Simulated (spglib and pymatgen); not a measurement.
## Sr₄IBrN₂: a form to analyse

```
CELL_PARAMETERS angstrom
      1.99813     1.15362    15.21453
     -1.99813     1.15362    15.21453
      0.00000    -2.30724    15.21453
ATOMIC_POSITIONS crystal
  Sr 0.38461 0.38461 0.38461
  Sr 0.61539 0.61539 0.61539
  Sr 0.89032 0.89032 0.89032
  Sr 0.10968 0.10968 0.10968
  I  0.50000 0.50000 0.50000
  Br 0.00000 0.00000 0.00000
  N  0.74706 0.74706 0.74706
  N  0.25294 0.25294 0.25294
```

Q: Compute the reciprocal basis b1, b2, b3 (a_i·b_j = 2π δ_ij).

A: rows in 1/Å:
```
 1.5723   0.9077   0.1377
-1.5723   0.9077   0.1377
 0.0000  -1.8155   0.1377
```

Zone volume 1.179 Å⁻³.

Q: Reduce the Γ-centred 7×7×7 Monkhorst–Pack mesh by symmetry and time reversal: how many points are left?

A: 44 of 343.

Q: Give a standard band path and its points in this reciprocal basis.

A: One answer among several that fit: the path of Hinuma et al. (seekpath, lattice type hR1): Γ–T, T–H_2, H_0–L, L–Γ, Γ–S_0, S_2–F, F–Γ.

```
point      k1       k2      k3
-----  ------  -------  ------
Γ      0.0000   0.0000  0.0000
T      0.5000   0.5000  0.5000
H_2    0.8295   0.1705  0.5000
H_0    0.5000  -0.1705  0.1705
L      0.5000   0.0000  0.0000
S_0    0.3352  -0.3352  0.0000
S_2    0.6648   0.0000  0.3352
F      0.5000   0.0000  0.5000
```

The structure is the DFT-relaxed one (GGA, GGA+U or r2SCAN) of Materials Project entry mp-1218563. (spglib and pymatgen; tolerance 0.01 Å.)
